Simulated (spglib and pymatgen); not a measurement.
## CeAl₆Pd: one structure

A powder of CeAl₆Pd is tetragonal.

Simulated powder pattern, Cu Kα, λ = 1.54184 Å (kinematic, ideal powder, no thermal factors, no anomalous dispersion; the 18 strongest lines at most, above 1 %, up to 2θ = 90°):

```json
[
 {"2θ (°)": "20.72", "I/Imax (%)": "65"},
 {"2θ (°)": "21.33", "I/Imax (%)": "25"},
 {"2θ (°)": "29.47", "I/Imax (%)": "28"},
 {"2θ (°)": "29.91", "I/Imax (%)": "100"},
 {"2θ (°)": "31.40", "I/Imax (%)": "16"},
 {"2θ (°)": "36.66", "I/Imax (%)": "69"},
 {"2θ (°)": "42.16", "I/Imax (%)": "47"},
 {"2θ (°)": "47.42", "I/Imax (%)": "15"},
 {"2θ (°)": "47.72", "I/Imax (%)": "12"},
 {"2θ (°)": "48.60", "I/Imax (%)": "31"},
 {"2θ (°)": "52.55", "I/Imax (%)": "40"},
 {"2θ (°)": "53.37", "I/Imax (%)": "18"},
 {"2θ (°)": "61.15", "I/Imax (%)": "15"},
 {"2θ (°)": "66.26", "I/Imax (%)": "24"},
 {"2θ (°)": "73.46", "I/Imax (%)": "17"},
 {"2θ (°)": "82.83", "I/Imax (%)": "12"},
 {"2θ (°)": "84.80", "I/Imax (%)": "10.0"},
 {"2θ (°)": "85.45", "I/Imax (%)": "9.2"}
]
```

Task: What lattice and cell parameters give these lines?

Result: Centring P, a = 4.2869 Å, b = 4.2869 Å, c = 8.3319 Å, α = 90.00°, β = 90.00°, γ = 90.00°. Lines: 20.72° (100), 21.33° (002), 29.47° (110), 29.91° (102), 31.40° (111), 36.66° (112), 42.16° (200), 47.42° (210), 47.72° (202), 48.60° (104), 52.55° (212), 53.37° (114), 61.15° (220), 66.26° (214), 73.46° (312), 82.83° (206), 84.80° (322), 85.45° (314). The structure behind the pattern has space group P4/mmm (No. 123); the lines alone need not fix it.

Coordinates from mp-1213784 of the Materials Project (computed, not measured). Worked out with spglib and pymatgen to 0.01 Å.
